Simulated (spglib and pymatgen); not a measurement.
K2Pd(CN)4 in P2₁/c

Space group P2₁/c (No. 14); a = 4.443 Å, b = 7.852 Å, c = 13.742 Å, α = γ = 90.00°, β = 91.08°

```json
[
 {"atom": "K", "site": "4e", "symmetry": "1", "x": "0.2845", "y": "0.4558", "z": "0.1562"},
 {"atom": "Pd", "site": "2a", "symmetry": "-1", "x": "0.0000", "y": "0.0000", "z": "0.0000"},
 {"atom": "C", "site": "4e", "symmetry": "1", "x": "0.8419", "y": "0.1229", "z": "0.1153"},
 {"atom": "C", "site": "4e", "symmetry": "1", "x": "0.1495", "y": "0.2785", "z": "0.4486"},
 {"atom": "N", "site": "4e", "symmetry": "1", "x": "0.7536", "y": "0.1995", "z": "0.1825"},
 {"atom": "N", "site": "4e", "symmetry": "1", "x": "0.2348", "y": "0.1459", "z": "0.4207"}
]
```

### Question
Generate every atomic position in the conventional cell.

### Answer
22 atoms, in fractional coordinates:

| atom | x | y | z |
|---|---|---|---|
| K | 0.2845 | 0.0442 | 0.6562 |
| K | 0.2845 | 0.4558 | 0.1562 |
| K | 0.7155 | 0.5442 | 0.8438 |
| K | 0.7155 | 0.9558 | 0.3438 |
| Pd | 0.0000 | 0.0000 | 0.0000 |
| Pd | 0.0000 | 0.5000 | 0.5000 |
| C | 0.1581 | 0.6229 | 0.3847 |
| C | 0.1581 | 0.8771 | 0.8847 |
| C | 0.8419 | 0.1229 | 0.1153 |
| C | 0.8419 | 0.3771 | 0.6153 |
| C | 0.1495 | 0.2215 | 0.9486 |
| C | 0.1495 | 0.2785 | 0.4486 |
| C | 0.8505 | 0.7215 | 0.5514 |
| C | 0.8505 | 0.7785 | 0.0514 |
| N | 0.2464 | 0.6995 | 0.3175 |
| N | 0.2464 | 0.8005 | 0.8175 |
| N | 0.7536 | 0.1995 | 0.1825 |
| N | 0.7536 | 0.3005 | 0.6825 |
| N | 0.2348 | 0.1459 | 0.4207 |
| N | 0.2348 | 0.3541 | 0.9207 |
| N | 0.7652 | 0.6459 | 0.0793 |
| N | 0.7652 | 0.8541 | 0.5793 |

The structure is the DFT-relaxed one (GGA, GGA+U or r2SCAN) of Materials Project entry mp-11893. By spglib and pymatgen, symprec 0.01 Å.
